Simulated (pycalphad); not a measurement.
## Freezing of Al-Zn alloys with rising Zn

Source of the numbers: pycalphad with the COST 507 light-alloy database (1999); pressure 1 atm. The database dates from 1999; later assessments differ in places, in temperatures and in the compounds included. Amounts are mole fractions of atoms.

Scheil-Gulliver runs (no diffusion in the solid, steps of 2 K) beside full equilibrium.

```json
[
 {"alloy": "Al-31.74Zn (wt.%)", "liquidus (°C)": "604", "Scheil, half solid (°C)": "579", "Scheil, 80 % solid (°C)": "533", "Scheil, invariant end (°C)": "381", "liquid left at that end": "0.04", "equilibrium solidus (°C)": "534"},
 {"alloy": "Al-43.55Zn (wt.%)", "liquidus (°C)": "580", "Scheil, half solid (°C)": "547", "Scheil, 80 % solid (°C)": "477", "Scheil, invariant end (°C)": "381", "liquid left at that end": "0.09", "equilibrium solidus (°C)": "488"},
 {"alloy": "Al-53.51Zn (wt.%)", "liquidus (°C)": "558", "Scheil, half solid (°C)": "517", "Scheil, 80 % solid (°C)": "421", "Scheil, invariant end (°C)": "381", "liquid left at that end": "0.14", "equilibrium solidus (°C)": "461"},
 {"alloy": "Al-81.42Zn (wt.%)", "liquidus (°C)": "477", "Scheil, half solid (°C)": "396", "Scheil, 80 % solid (°C)": "at the invariant end", "Scheil, invariant end (°C)": "381", "liquid left at that end": "0.44", "equilibrium solidus (°C)": "391"}
]
```
